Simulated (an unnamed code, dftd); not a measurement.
Reaction: C2H4OS (SMILES C(=O)CS) → C2H3O (SMILES O=C[CH2], doublet) + HS (SMILES [SH], doublet) (the C-S bond breaks)
Each species at its own B3LYP-D3(BJ)/def2-TZVP minimum (unnamed code), one conformer.

Wanted: bond dissociation energy (electronic), in kcal/mol. Open shells are spin-unrestricted; no spin-orbit coupling. Correlated methods leave the cores frozen. Rows without X2C or -DK are non-relativistic. CBS(X,Y): correlation extrapolated as X^-3, Hartree-Fock from the larger set. A bracket is a step between two methods taken in the basis named. The functionals are non-relativistic, so their misses hold any scalar relativity. Double hybrids freeze cores in their MP2 part. 'core' is core correlation in cc-pwCVTZ (1s frozen past Ne), 'X2C' scalar relativity in cc-pVTZ-DK, both at CCSD(T). The UHF reference of C2H3O ([CH2]C=O, doublet) is spin-contaminated (<S^2> up to 0.18 over the pure value in the sets run).

| level | program | bond dissociation energy (kcal/mol) | difference against the last row |
|---|---|---|---|
| PBE-D3(BJ)/def2-TZVPD | unnamed code + dftd3 | 70.1 | -0.4 |
| PBE/def2-TZVPD | unnamed code | 68.4 | -2.1 |
| PBE0-D4/def2-TZVPD | unnamed code + dftd4 | 68.0 | -2.5 |
| B2PLYP-D4/def2-TZVPD | unnamed code + dftd4 | 67.2 | -3.3 |
| B2GP-PLYP-D3(BJ)/def2-TZVPD | unnamed code + dftd3 | 68.7 | -1.8 |
| MP2/CBS(cc-pV(T+d)Z,cc-pV(Q+d)Z) | unnamed code | 84.8 | 14.3 |
| CCSD/cc-pV(T+d)Z | unnamed code | 64.2 | -6.3 |
| CCSD/cc-pV(Q+d)Z | unnamed code | 65.7 | -4.8 |
| CCSD(T)/cc-pV(D+d)Z | unnamed code | 64.3 | -6.2 |
| CCSD(T)/cc-pV(T+d)Z | unnamed code | 67.8 | -2.7 |
| CCSD(T)/CBS(cc-pV(T+d)Z,cc-pV(Q+d)Z) | unnamed code | 70.7 | 0.2 |
| CCSDT(Q)/cc-pV(D+d)Z | unnamed code | 64.0 | -6.5 |
| CCSD(T)/CBS(cc-pV(T+d)Z,cc-pV(Q+d)Z) + [CCSDT(Q) - CCSD(T)]/cc-pV(D+d)Z + core + X2C | unnamed code | 70.5 | 0.0 |
